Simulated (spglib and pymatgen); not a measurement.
Space group C2/c (No. 15); a = 14.5578 Å, b = 8.4833 Å, c = 9.4866 Å, α = 90.00°, β = 97.26°, γ = 90.00°

```csv
atom,site,symmetry,x,y,z
Cs,8f,1,0.1784,0.4216,0.1608
Mo,4e,2,0.0000,0.7290,0.2500
Mo,8f,1,0.1049,0.0679,0.5244
O,8f,1,0.4526,0.1030,0.1200
O,8f,1,0.3840,0.2904,0.3162
O,8f,1,0.0239,0.0703,0.9043
O,8f,1,0.1402,0.1885,0.3972
O,8f,1,0.1933,0.0617,0.0784
```

**Question.** With the formal charges Cs +1, Mo +6, O -2, give the electrostatic site potentials and the Ewald energy per formula unit.

**Answer.** Ewald energy -807.36 eV per Cs2Mo3O10 (-77899 kJ/mol). Potentials: Cs (8f) -13.18 V, Mo (4e) -56.83 V, Mo (8f) -55.08 V, O (8f at 0.453, 0.103, 0.120) 24.73 V, O (8f at 0.384, 0.290, 0.316) 31.84 V, O (8f at 0.024, 0.070, 0.904) 38.42 V, O (8f at 0.140, 0.188, 0.397) 26.12 V, O (8f at 0.193, 0.062, 0.078) 25.48 V (zero of potential: the cell average). This is the point-charge term alone, without repulsion, polarisation or covalency.

The structure is the DFT-relaxed one (GGA, GGA+U or r2SCAN) of Materials Project entry mp-1193056. By spglib and pymatgen, symprec 0.01 Å.
